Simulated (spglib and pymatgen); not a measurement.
```cif
data_H6La2O24S6
_chemical_formula_sum 'La2 H6 S6 O24'
_space_group_name_H-M_alt 'P63'
_space_group_IT_number 173
_space_group_name_Hall 'P 6c'
_cell_length_a 9.61281
_cell_length_b 9.61281
_cell_length_c 6.00284
_cell_angle_alpha 90.000
_cell_angle_beta 90.000
_cell_angle_gamma 120.000
loop_
_atom_site_label
_atom_site_type_symbol
_atom_site_symmetry_multiplicity
_atom_site_Wyckoff_symbol
_atom_site_fract_x
_atom_site_fract_y
_atom_site_fract_z
_atom_site_occupancy
La1 La 2 b 0.33333 0.66667 0.24782 1
H1 H 6 c 0.06713 0.22386 0.36130 1
S1 S 6 c 0.39642 0.09521 0.25273 1
O1 O 6 c 0.20538 0.01818 0.24770 1
O2 O 6 c 0.03514 0.46716 0.25289 1
O3 O 6 c 0.44224 0.19115 0.04770 1
O4 O 6 c 0.45328 0.19435 0.45341 1
```

Which lines does a powder of this crystal give with Mo Kα radiation (λ = 0.71073 Å)?

Simulated powder pattern, Mo Kα, λ = 0.71073 Å (kinematic, ideal powder, no thermal factors, no anomalous dispersion; the 30 strongest lines at most, above 1 %, up to 2θ = 45°):

```tsv
2θ (°)	d (Å)	I/Imax (%)	hkl
4.89	8.325	83	(1 0 -1 0)
8.37	4.869	38	(1 0 -1 1)
8.48	4.806	20	(1 1 -2 0)
9.80	4.162	14	(2 0 -2 0)
10.87	3.752	58	(1 1 -2 1)
11.93	3.421	100	(2 0 -2 1)
12.97	3.147	20	(1 2 -3 0)+(2 1 -3 0)
13.60	3.001	25	(0002)
14.65	2.787	56	(1 2 -3 1)+(2 1 -3 1)
14.72	2.775	9.5	(3 0 -3 0)
16.05	2.546	9.8	(1 1 -2 2)
17.01	2.403	7.4	(2 2 -4 0)
17.71	2.309	20	(1 3 -4 0)+(3 1 -4 0)
18.83	2.172	28	(1 2 -3 2)+(2 1 -3 2)
18.98	2.155	22	(1 3 -4 1)+(3 1 -4 1)
20.09	2.038	27	(3 0 -3 2)
21.05	1.946	12	(1 0 -1 3)
21.84	1.876	10	(2 2 -4 2)
22.39	1.830	8.0	(1 3 -4 2)+(3 1 -4 2)
22.52	1.820	31	(3 2 -5 1)+(2 3 -5 1)
22.56	1.817	23	(1 4 -5 0)+(4 1 -5 0)
22.73	1.803	11	(2 0 -2 3)
24.30	1.688	11	(2 1 -3 3)+(1 2 -3 3)
26.44	1.554	20	(1 4 -5 2)+(4 1 -5 2)
28.36	1.451	11	(5 1 -6 1)+(1 5 -6 1)
29.81	1.382	18	(3 2 -5 3)+(2 3 -5 3)
30.89	1.334	6.8	(3 4 -7 1)+(4 3 -7 1)
33.25	1.242	9.5	(6 1 -7 1)+(1 6 -7 1)
33.92	1.218	7.9	(5 2 -7 2)+(2 5 -7 2)
35.77	1.157	9.2	(1 4 -5 4)+(4 1 -5 4)
```

Coordinates from mp-1222988 of the Materials Project (computed, not measured). Worked out with spglib and pymatgen to 0.01 Å.
